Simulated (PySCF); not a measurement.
Gas-phase reaction: AlCl₂OH + H = AlO + 2 HCl

Energies from PySCF (xtb for GFN2), thermal terms from the rigid-rotor harmonic-oscillator model, ideal gas at 1 bar. † marks an energy on the PBE0/def2-TZVP geometry and frequencies; other levels use their own. 6-31G* has spherical d functions here. Open shells (unrestricted): H (multiplicity 2), AlO (multiplicity 2); the rest are closed-shell singlets. GFN2 has no spin-polarisation term. B3LYP is the form with VWN-RPA correlation. AlCl₂OH: computed as isolated molecules; such fragments, hydroxides, amides, oligomers or adducts are transient or little studied in the gas. The harmonic model lacks anharmonicity and excited electronic states, which grow with temperature; levels with a mode under 35 cm⁻¹ are left out. Warning, point group unlike the PBE0 one: AlCl₂OH (GFN2-xTB).

| level | ΔE electronic, kJ | ΔH°(298 K), kJ | ΔS°(298 K), J/K | ΔG°(800 K), kJ |
|---|---|---|---|---|
| B3LYP/6-31G* | 368 | 368 | 154 | 250 |
| B3LYP/def2-TZVP† | 363 | 363 | 154 | 244 |
| BLYP/def2-TZVP† | 322 | 322 | 154 | 203 |
| GFN2-xTB | 367 | 364 | 151 | 249 |
| PBE/def2-SVP | 378 | 378 | 153 | 260 |
| PBE/def2-TZVP† | 356 | 356 | 154 | 238 |
| PBE0/def2-QZVP† | 396 | 396 | 154 | 277 |
| PBE0/def2-SVP† | 420 | 419 | 154 | 301 |
| PBE0/def2-TZVP | 399 | 399 | 154 | 281 |
| ωB97X-V/def2-TZVP† | 417 | 417 | 154 | 298 |
ΔH° is lowest at BLYP/def2-TZVP† and highest at PBE0/def2-SVP†. No reference value is set beside these.
